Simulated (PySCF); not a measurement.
Ligand exchange on a metal centre used in film growth or etching (Sc F-NH2). Gas-phase values, no solvent. One relaxed conformer stands for each flexible species; it need not be the lowest.

The HOMO–LUMO gap from two functionals at the same geometries (BP86-D3(BJ)/def2-SVP), both in PySCF: PBE-D3(BJ)/def2-TZVP and B3LYP-D3(BJ)/def2-TZVP. B3LYP has the VWN-RPA correlation part, as in Gaussian. 

```csv
species,B3LYP-D3(BJ)/def2-TZVP (eV)
0 of 3 F replaced by NH2 ([Sc(F)3]),7.89
1 of 3 F replaced by NH2 ([Sc(F)2(NH2)]),4.99
2 of 3 F replaced by NH2 ([Sc(F)(NH2)2]),5.00
3 of 3 F replaced by NH2,5.01
```

Task: What does PBE-D3(BJ)/def2-TZVP give for each?

Result: 
- 0 of 3 F replaced by NH2 ([Sc(F)3]): 5.70
- 1 of 3 F replaced by NH2 ([Sc(F)2(NH2)]): 3.38
- 2 of 3 F replaced by NH2 ([Sc(F)(NH2)2]): 3.38
- 3 of 3 F replaced by NH2: 3.39
Over these rows, drawn at random from the members with no instability flagged (it was tested for open shells, ions and some series alone), PBE minus B3LYP-D3(BJ): mean -1.76 eV, from -2.18 eV to -1.62 eV.
